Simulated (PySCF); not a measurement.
Gas-phase reaction: 2 BF3.NH3 = 2 BF2 + 2 NH + H2 + 2 HF

Computed with PySCF and rigid-rotor harmonic-oscillator thermochemistry at 1 bar. † marks an energy on the PBE0/def2-TZVP geometry and frequencies; other levels use their own. MP2 and CCSD(T) freeze the core. 6-31G* has spherical d functions here. Open shells (unrestricted): BF2 (multiplicity 2), NH (multiplicity 3); the rest are closed-shell singlets. B3LYP is the form with VWN-RPA correlation. Adducts (BF3.NH3) have no counterpoise correction, and HF, PBE, BLYP, B3LYP and PBE0 lack dispersion. BF3.NH3: computed as isolated molecules; such fragments, hydroxides, amides, oligomers or adducts are transient or little studied in the gas. MP2 isn't extrapolated to the basis-set limit; its ΔH°(298 K) is 1752.5 kJ in def2-SVP and 1724.9 kJ in def2-TZVPP. CCSD(T) isn't extrapolated to the basis-set limit; its ΔH°(298 K) is 1700.4 kJ in def2-SVP and 1670.6 kJ in def2-TZVPP. The harmonic model lacks anharmonicity and excited electronic states, which grow with temperature; levels with a mode under 35 cm⁻¹ are left out. Internal rotation in BF3.NH3 is treated as a harmonic vibration of one conformer, which makes the entropy rough.

| level | ΔE electronic, kJ | ΔH°(298 K), kJ | ΔS°(298 K), J/K | ΔG°(1400 K), kJ |
|---|---|---|---|---|
| B3LYP/6-31G* | 1835 | 1739 | 730 | 706 |
| CCSD(T)/def2-TZVPP† | 1764 | 1671 | 731 | 637 |
| HF/def2-TZVP† | 1348 | 1256 | 731 | 222 |
| MP2/def2-SVP† | 1845 | 1753 | 731 | 719 |
| PBE/def2-SVP | 1893 | 1804 | 721 | 789 |
| LDA/def2-TZVP† | 2098 | 2005 | 731 | 971 |
| ωB97M-V/def2-TZVP† | 1825 | 1732 | 731 | 698 |
ΔH° is lowest at HF/def2-TZVP† and highest at LDA/def2-TZVP†. No reference value is set beside these.
